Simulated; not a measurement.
# Si1-xGex: band gap against composition

How does the gap follow the composition?

Calculated with an electronic-structure code, PBEsol, PAW files of the set soft_1, cutoff 600 eV, Fermi–Dirac smearing 0.02 eV, k-mesh 4×4×4, no spin polarisation, no spin-orbit coupling.

Each composition is one ordered cell of the diamond structure with 16 sites to fill (x is the share of Ge on the Si sites), chosen so that its near-neighbour pairs are as close to random as the cell allows, with cell and atoms relaxed. The cell at x = 0.125: a = 7.7201 Å, b = 7.7201 Å, c = 7.7213 Å, α = 60.00°, β = 60.00°, γ = 60.00°.

```
    x  formula  space group  gap (eV)
    0       Si        Fd-3m     0.474
0.125    Si7Ge         Amm2     0.373
 0.25    Si3Ge           Cm     0.403
  0.5     SiGe         Ama2     0.350
0.625   Si3Ge5           Cm     0.295
 0.75    SiGe3           Cm     0.170
0.875    SiGe7         Amm2     0.112
```

**Question.** Fit the trend and give the value at x = 0.375, a row left out above.

Least squares with y = y0 + y1 x + y2 x² gives y0 = 0.4367, y1 = −0.0151 and y2 = −0.4069. At x = 0.375 this is 0.374 eV. The run itself gives 0.351 eV, so the estimate misses by 0.023 eV; the fitted rows themselves lie up to 0.055 eV off the law. The parabola is an interpolation over the tabulated range alone.

At x = 1 the gap closes or falls under 0.1 eV at this level, and those rows are left out.

In some rows both band edges lie at the zone centre of the cell and in others not, so the gap changes its kind along x.

The lowest conduction valley of the two ends differs in kind, so the gap changes character along x and one parabola is a summary, not a bowing parameter of one valley.

One small ordered cell stands for each composition, so a random alloy may differ, and zone-edge valleys can fold onto Γ in it. Semilocal functionals give gaps that are too small, and the error differs from valley to valley, so the order of close valleys can be wrong too. Spin-orbit coupling, left out here, splits the valence top by 0.1 eV or more with such elements and lowers the gap.

Measured cost of this study's runs, whether or not they are used above (PBEsol, 16 atoms, k-mesh 4×4×4, cutoff 600 eV), on shared hosts:

| run | formula | hardware | wall time |
| --- | --- | --- | --- |
| cell relaxation and bands | Si | 4 threads of Arm Neoverse V1 | 26 s |
| cell relaxation and bands | Si7Ge | 4 threads of Arm Neoverse N1 | 2.3 min |
| cell relaxation and bands | Si3Ge | 4 threads of Intel Xeon at 2.80GHz (Skylake/Cascade Lake) | 96 s |
| cell relaxation and bands | Si5Ge3 | 4 threads of Arm Neoverse V1 | 3.7 min |
| cell relaxation and bands | SiGe | 4 threads of Arm Neoverse N1 | 4.7 min |
| cell relaxation and bands | Si3Ge5 | 4 threads of Arm Neoverse N1 | 7.5 min |
| cell relaxation and bands | SiGe3 | 4 threads of Arm Neoverse V1 | 4.8 min |
| cell relaxation and bands | SiGe7 | 4 threads of Intel Xeon Platinum 8375C at 2.90GHz (Ice Lake) | 2.1 min |
| cell relaxation | Ge | 4 threads of Arm Neoverse N1 | 75 s |

[Logs are printed without paths, hosts, clocks, repeated set-up lines and the standing remarks that a program may print on its own settings, such as how far it seeks lower states.]
